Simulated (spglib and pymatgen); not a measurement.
**Mg(P₂Rh₃)₂: one structure**

An unreduced description of a crystal follows.

```
Mg(P2Rh3)2
1.0
    7.11157     0.00000     3.54038
    0.00000     0.00000    -3.54038
   -3.55578     6.15880    -3.54038
Mg P Rh
1 4 6
Direct
  0.41927   0.04508   0.60180
  0.75261   0.71174   0.26847
  0.79481   0.73285   0.78957
  0.23150   0.16954   0.78957
  0.23150   0.73285   0.22626
  0.95357   0.11368   0.06750
  0.35067   0.51078   0.06750
  0.61056   0.92766   0.41051
  0.03669   0.35379   0.41051
  0.61056   0.35379   0.98438
  0.95357   0.51078   0.67040
```

Question: Determine the space group and list the independent atoms.

Answer: Hexagonal, point group -6m2, Pearson symbol hP11; the primitive cell holds 11 atoms. Sites, in one of the equivalent choices of origin:

Space group P-6m2 (No. 187); a = b = 7.1116 Å, c = 3.5404 Å, α = β = 90.00°, γ = 120.00°

```tsv
atom	site	symmetry	x	y	z
Mg	1a	-6m2	0.0000	0.0000	0.0000
P	3k	mm2	0.3755	0.1878	0.5000
P	1c	-6m2	0.3333	0.6667	0.0000
Rh	3k	mm2	0.1913	0.3826	0.5000
Rh	3j	mm2	0.5343	0.0686	0.0000
```

Structure: Materials Project mp-10440, relaxed with DFT. By spglib and pymatgen, symprec 0.01 Å.
